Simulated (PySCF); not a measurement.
CH8N2Sn, SMILES [SnH]([NH2])([NH2])[CH3].

Geometry: B3LYP-D3(BJ)/def2-SVP. The structure was generated by enumeration; whether it is a known compound was not checked. The def2 effective core potentials stand for the cores of Sn; spin–orbit coupling is left out. One conformer was computed; it need not be the lowest.

Two levels are set side by side: TDA-PBE/def2-SVPD (PySCF) and TDA-B3LYP/def2-SVPD (PySCF). Vertical, same geometry. The lowest singlet is HOMO→LUMO 86 % with PBE and HOMO→LUMO 95 % with the other functional; states are paired by order. Differences are taken from unrounded values.

```csv
quantity,TDA-B3LYP,TDA-PBE,TDA-PBE minus TDA-B3LYP
lowest singlet excitation (eV),5.31,4.83,-0.48
lowest triplet excitation (TDA) (eV),4.58,4.20,-0.38
first bright state (f over 0.05) (eV),5.31,4.83,-0.48
its oscillator strength,0.13,0.09,-0.03
```

A lower first singlet is the usual sign of a functional without exact exchange. Differences between two approximate levels are no errors against the true value.

Rough cost on one machine, each run with all the roots and properties that it gave: TDA-B3LYP against TDA-PBE about 2 times.
